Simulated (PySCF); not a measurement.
Gas-phase reaction: Ge2H6 + 2 HCl ⇌ 2 GeH3Cl + 2 H

Energies from PySCF, thermal terms from the rigid-rotor harmonic-oscillator model, ideal gas at 1 bar. † marks an energy on the PBE0/def2-TZVP geometry and frequencies. Open shells (unrestricted): H (multiplicity 2); the rest are closed-shell singlets. B3LYP is the form with VWN-RPA correlation. Ge: all electrons, no relativistic terms. The harmonic model lacks anharmonicity and excited electronic states, which grow with temperature; levels with a mode under 35 cm⁻¹ are left out. Internal rotation in Ge2H6 is treated as a harmonic vibration of one conformer, which makes the entropy rough.

ΔH° and ΔS° at 298 K: B3LYP/def2-TZVP† 342 kJ, 84 J/K; BLYP/def2-TZVP† 341 kJ, 84 J/K; M06-2X/def2-TZVP† 301 kJ, 84 J/K.

Task: With the heat capacities included, give log10 K (1 bar) at 600, 1000, 1200, 1400, 1800 K from B3LYP/def2-TZVP†, BLYP/def2-TZVP†, M06-2X/def2-TZVP†.

Result: 
```tsv
T (K)	B3LYP/def2-TZVP†	BLYP/def2-TZVP†	M06-2X/def2-TZVP†
600	-25.3	-25.2	-21.7
1000	-13.2	-13.1	-11.0
1200	-10.1	-10.1	-8.4
1400	-7.9	-7.9	-6.4
1800	-5.0	-5.0	-3.8
```
